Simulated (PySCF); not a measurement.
SMILES O[Si](C)(O)OB(C)C (C3H11BO3Si), singlet (GFN2-xTB optimised geometry):

```
19

Si    -0.244    -1.732     0.032
C     -0.176    -2.298     1.844
O      1.009    -2.297    -0.837
O     -1.583    -2.272    -0.734
O     -0.260    -0.116     0.010
B      0.421     1.028     0.000
C      2.012     1.028     0.000
C     -0.392     2.398     0.000
H     -0.907    -1.777     2.455
H     -0.374    -3.362     1.932
H      0.800    -2.109     2.278
H      0.922    -3.132    -1.287
H     -2.436    -1.919    -0.502
H      2.378     1.148     1.019
H      2.436     1.841    -0.583
H      2.406     0.088    -0.374
H     -1.435     2.267     0.275
H      0.049     3.132     0.669
H     -0.373     2.837    -0.996
```

Method: PySCF with PBE0/def2-SVP.

Q: What are the frontier orbital energies and the dipole moment?

A: HOMO-2 -9.07 eV, HOMO-1 -8.56 eV, HOMO -7.65 eV, LUMO 0.76 eV, LUMO+1 1.29 eV; dipole moment 1.60 D.

On the same geometry PBE/def2-SVP (PySCF) gives HOMO-2 -7.21 eV, HOMO-1 -6.98 eV, HOMO -6.16 eV, LUMO -0.26 eV, LUMO+1 0.39 eV; dipole moment 1.60 D.

Meta-Löwdin charges at PBE0/def2-SVP: Si1 1.42, C2 -0.59, O3 -0.72, O4 -0.72, O5 -0.57, B6 0.36, C7 -0.45, C8 -0.44, H9 0.12, H10 0.12, H11 0.12, H12 0.34, H13 0.34, H14 0.12, H15 0.11, H16 0.11, H17 0.10, H18 0.11, H19 0.12.
